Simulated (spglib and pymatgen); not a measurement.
A powder of LiTaF6 is trigonal.

Simulated powder pattern, Cu Kα1, λ = 1.54056 Å (kinematic, ideal powder, no thermal factors, no anomalous dispersion; the 18 strongest lines at most, above 1 %, up to 2θ = 90°):

```tsv
2θ (°)	I/Imax (%)
19.60	38
20.88	98
23.79	100
33.09	26
34.68	16
38.75	20
40.14	44
40.82	17
42.49	8.7
48.69	20
51.29	8.8
53.80	28
54.61	16
55.96	17
61.15	12
62.15	10.0
64.87	10
65.85	9.1
```

Task: Assign Miller indices and find the cell.

Result: Centring R, a = 5.169 Å, b = 5.169 Å, c = 13.578 Å, α = 90.00°, β = 90.00°, γ = 120.00°. Lines: 19.60° (0003), 20.88° (1 0 -1 1), 23.79° (0 1 -1 2), 33.09° (1 0 -1 4), 34.68° (1 1 -2 0), 38.75° (0 1 -1 5), 40.14° (2 -1 -1 3)+(1 1 -2 3), 40.82° (0 2 -2 1), 42.49° (2 0 -2 2), 48.69° (0 2 -2 4), 51.29° (1 0 -1 7), 53.80° (2 -1 -1 6)+(1 1 -2 6), 54.61° (3 -1 -2 1)+(2 1 -3 1), 55.96° (3 -2 -1 2)+(1 2 -3 2), 61.15° (3 -1 -2 4)+(2 1 -3 4), 62.15° (3 0 -3 0), 64.87° (3 -2 -1 5)+(1 2 -3 5), 65.85° (0 3 -3 3)+(3 0 -3 3). The structure behind the pattern has space group R-3, hexagonal axes (No. 148); the lines alone need not fix it.

Coordinates from mp-1080679 of the Materials Project (computed, not measured). (spglib and pymatgen; tolerance 0.01 Å.)
